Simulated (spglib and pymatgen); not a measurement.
A powder of PrCuPb is hexagonal.

Simulated powder pattern, Cu Kα, λ = 1.54184 Å (kinematic, ideal powder, no thermal factors, no anomalous dispersion; the 18 strongest lines at most, above 1 %, up to 2θ = 90°):

```tsv
2θ (°)	I/Imax (%)
22.02	9.2
24.84	31
31.49	100
39.00	63
40.40	9.3
44.92	14
45.23	8.8
46.79	6.3
50.95	26
60.97	34
62.49	5.6
65.98	24
70.64	11
71.58	3.9
74.39	8.4
83.76	7.0
87.35	5.7
87.73	13
```

Question: Index the lines and give the lattice centring and cell parameters.

Answer: Centring P, a = 4.6193 Å, b = 4.6193 Å, c = 8.0725 Å, α = 90.00°, β = 90.00°, γ = 120.00°. Lines: 22.02° (0002), 24.84° (1 0 -1 1), 31.49° (1 0 -1 2), 39.00° (1 1 -2 0), 40.40° (1 0 -1 3), 44.92° (0004), 45.23° (1 1 -2 2), 46.79° (2 0 -2 1), 50.95° (2 0 -2 2), 60.97° (1 1 -2 4), 62.49° (2 1 -3 1), 65.98° (2 1 -3 2), 70.64° (3 0 -3 0), 71.58° (2 1 -3 3), 74.39° (1 0 -1 6), 83.76° (2 2 -4 0), 87.35° (2 0 -2 6), 87.73° (3 0 -3 4). The structure behind the pattern has space group P6₃/mmc (No. 194); the lines alone need not fix it.

Coordinates from mp-1018900 of the Materials Project (computed, not measured). Analysis: spglib and pymatgen, 0.01 Å.
